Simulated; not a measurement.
Si (diamond structure), cell Si64, begun in the crystal structure [in the run: it stayed crystalline; mean temperature 862 K (target 840 K); density 2.25 g/cm³, volume +4 % from the start crystal's; mean pressure 0.4 GPa against a target of 0; Γ point only, which a denser mesh shifts by -0.6 GPa in pressure and 0.04 eV/Å in forces]. 

Problem. Sketch as numbers the mass-weighted velocity spectrum (vibrational or phonon density of states, unit area over THz) that PBE gives.

Solution. 
```tsv
f (THz)	total
0.4	0.000
1.4	0.000
2.4	0.022
3.5	0.16
4.5	0.032
5.5	0.078
6.5	0.055
7.5	0.045
8.6	0.031
9.6	0.046
10.6	0.067
11.6	0.069
12.7	0.17
13.7	0.18
14.7	0.010
15.7	0.003
16.7	0.002
17.8	0.001
18.8	0.001
19.8	0.001
20.8	0.002
21.9	0.001
22.9	0.001
23.9	0.001
24.9	0.001
```
Each row is the mean over a bin 1.0 THz wide; the run resolves 0.5 THz. So small a cell holds few wavevectors, so the spectrum is spikier than the bulk's.
